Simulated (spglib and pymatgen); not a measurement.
```yaml
crystal:
  lattice:
    - [2.43796, -4.04761, 0.00000]
    - [2.43796, 4.04761, 0.00000]
    - [0.00000, 0.00000, 7.81180]
  atoms:
    - { symbol: K, position: [0.82061, 0.17939, 0.25000] }
    - { symbol: K, position: [0.17939, 0.82061, 0.75000] }
```

Q: Give the reciprocal lattice vectors (with 2π) and the volume of the Brillouin zone.

A: rows in 1/Å:
```
 1.2886  -0.7762   0.0000
 1.2886   0.7762   0.0000
 0.0000   0.0000   0.8043
```

Zone volume 1.609 Å⁻³.

Q: Reduce the Γ-centred 6×6×4 Monkhorst–Pack mesh by symmetry and time reversal: how many points are left?

A: 39 of 144.

The structure is the DFT-relaxed one (GGA, GGA+U or r2SCAN) of Materials Project entry mp-972981. (spglib and pymatgen; tolerance 0.01 Å.)
